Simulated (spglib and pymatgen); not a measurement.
```
CELL_PARAMETERS angstrom
      4.40018     0.00000     0.00000
      0.00000     4.39873     0.00000
     -0.02624     0.00000    10.03535
ATOMIC_POSITIONS crystal
  La 0.74661 0.50000 0.25083
  Ce 0.24746 0.00000 0.74685
  Ge 0.26185 0.50000 0.50284
  Ge 0.76044 0.00000 0.50226
  Ge 0.23483 0.00000 0.13068
  Ge 0.73122 0.50000 0.86911
  Pt 0.25946 0.00000 0.37855
  Pt 0.76286 0.50000 0.62522
  Pt 0.23089 0.50000 0.99563
  Pt 0.73238 0.00000 0.99802
```

Task: Give it as an XYZ file.

Result: 
```xyz
10
Lattice="4.4002 0.0000 0.0000 0.0000 4.3987 0.0000 -0.0262 0.0000 10.0353" Properties=species:S:1:pos:R:3 pbc="T T T"
La     3.2786     2.1994     2.5172
Ce     1.0693     0.0000     7.4949
Ge     1.1390     2.1994     5.0462
Ge     3.3329     0.0000     5.0404
Ge     1.0299     0.0000     1.3114
Ge     3.1947     2.1994     8.7218
Pt     1.1317     0.0000     3.7989
Pt     3.3403     2.1994     6.2743
Pt     0.9898     2.1994     9.9915
Pt     3.1964     0.0000    10.0155
```

The structure is the DFT-relaxed one (GGA, GGA+U or r2SCAN) of Materials Project entry mp-1223711. Worked out with spglib and pymatgen to 0.01 Å.
